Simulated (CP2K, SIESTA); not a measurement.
A CP2K input for a self-consistent single point of Hg (P1, 3 atoms in the cell) (DFT PBEsol, GPW, DZVP-MOLOPT-SR-GTH basis, GTH-PBE potentials (GTH_POTENTIALS)):

```
&GLOBAL
  PROJECT run
  RUN_TYPE ENERGY_FORCE
  PRINT_LEVEL LOW
&END GLOBAL
&FORCE_EVAL
  METHOD Quickstep
  STRESS_TENSOR ANALYTICAL
  &DFT
    BASIS_SET_FILE_NAME BASIS_MOLOPT
    POTENTIAL_FILE_NAME GTH_POTENTIALS
    &QS
      METHOD GPW
      EPS_DEFAULT 1E-10
    &END QS
    &MGRID
      CUTOFF 500
      REL_CUTOFF 60
      NGRIDS 5
    &END MGRID
    &SCF
      SCF_GUESS ATOMIC
      EPS_SCF 1E-7
      MAX_SCF 100
      ADDED_MOS 7
      &DIAGONALIZATION
        ALGORITHM STANDARD
      &END DIAGONALIZATION
      &MIXING
        METHOD BROYDEN_MIXING
        ALPHA 0.2
        NBUFFER 8
        BETA 1
      &END MIXING
      &SMEAR ON
        METHOD FERMI_DIRAC
        ELECTRONIC_TEMPERATURE [K] 1160.45
      &END SMEAR
    &END SCF
    &KPOINTS
      SCHEME MONKHORST-PACK 5 5 7
    &END KPOINTS
    &XC
      &XC_FUNCTIONAL
        &PBE
          PARAMETRIZATION PBESOL
        &END PBE
      &END XC_FUNCTIONAL
    &END XC
    &PRINT
      &MO
        EIGENVALUES T
        OCCUPATION_NUMBERS T
        NDIGITS 8
        FILENAME mo
        &EACH
          QS_SCF 0
        &END EACH
        ADD_LAST NUMERIC
      &END MO
      &MULLIKEN OFF
      &END MULLIKEN
    &END PRINT
  &END DFT
  &SUBSYS
    &CELL
      A 5.46670000 0.00000000 0.00000000
      B -2.73335000 4.73430100 0.00000000
      C 0.00000000 0.00000000 3.18522000
      PERIODIC XYZ
    &END CELL
    &COORD
      Hg      -0.14458875     3.11967711     1.53810452
      Hg       2.77570872     1.61284852     1.58449406
      Hg       0.10223002     0.00177536     0.06261824
    &END COORD
    &KIND Hg
      BASIS_SET DZVP-MOLOPT-SR-GTH-q12
      POTENTIAL GTH-PBE-q12
    &END KIND
  &END SUBSYS
  &PRINT
    &FORCES ON
    &END FORCES
    &STRESS_TENSOR ON
    &END STRESS_TENSOR
  &END PRINT
&END FORCE_EVAL
```

Question: Translate this input to SIESTA.

Answer: This is the input that was run; spellings and numerical settings could be chosen otherwise.

```
# files in the folder: Hg.psml (PseudoDojo PBEsol standard)
SystemName  Hg
SystemLabel hg

NumberOfAtoms                3
NumberOfSpecies              1
%block ChemicalSpeciesLabel
  1 80 Hg
%endblock ChemicalSpeciesLabel
LatticeConstant              1.0 Ang
%block LatticeVectors
     5.466700000    0.000000000    0.000000000
    -2.733350000    4.734301000    0.000000000
     0.000000000    0.000000000    3.185220000
%endblock LatticeVectors
AtomicCoordinatesFormat      ScaledCartesian
%block AtomicCoordinatesAndAtomicSpecies
    -0.144588748    3.119677113    1.538104515  1
     2.775708725    1.612848525    1.584494059  1
     0.102230023    0.001775363    0.062618240  1
%endblock AtomicCoordinatesAndAtomicSpecies

XC.functional                GGA
XC.authors                   PBEsol
PAO.BasisSize                TZP
PAO.EnergyShift              0.01 Ry
MeshCutoff                   350 Ry
%block kgrid.MonkhorstPack
    5   0   0  0.0
    0   5   0  0.0
    0   0   7  0.0
%endblock kgrid.MonkhorstPack
OccupationFunction           FD
ElectronicTemperature        1160.45 K

MaxSCFIterations             150
SCF.Mixer.Method             Pulay
SCF.Mixer.Weight             0.1
SCF.Mixer.History            8
SCF.DM.Tolerance             1.0E-04
Diag.ParallelOverK           true
WriteForces                  true
Charge.Mulliken              end
```

Basis settings and potentials, where a program has them, do not carry over. This input uses DFT, GGA PBEsol, numerical atomic orbitals TZP, PseudoDojo PBEsol standard norm-conserving potentials (rewritten from UPF to PSML).

The starting cell comes from a database of computed structures (which also holds hypothetical and non-ambient phases and stackings), without a prior relaxation at this level. Its atoms were displaced at random from the sites of space group no. 191.
